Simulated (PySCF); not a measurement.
Gas-phase reaction: 3 SnCl₂ + C₂F₆ + 5 F ⇌ 3 SnF₃ + 2 CCl₃F

Energies from PySCF, thermal terms from the rigid-rotor harmonic-oscillator model, ideal gas at 1 bar. † marks an energy on the PBE0/def2-TZVP geometry and frequencies. Open shells (unrestricted): F (multiplicity 2), SnF₃ (multiplicity 2); the rest are closed-shell singlets. Spin-orbit splitting is ignored; it lowers the true energy and changes the entropy of F. Sn: scalar-relativistic def2 core potential, no spin-orbit coupling. SnF₃: computed as isolated molecules; such fragments, hydroxides, amides, oligomers or adducts are transient or little studied in the gas.

PBE0/def2-SVP† gives ΔH°(298 K) = -837 kJ.

What do HF/def2-TZVP†, PBE0/def2-QZVP†, LDA/def2-TZVP† give?

HF/def2-TZVP†: -361 kJ; PBE0/def2-QZVP†: -1058 kJ; LDA/def2-TZVP†: -1498 kJ. For scale, ΔH°(298 K) is -837 kJ at this level, -1081 kJ at ωB97M-V/def2-TZVP†, and runs from -1498 to -361 kJ over the 16 levels computed.
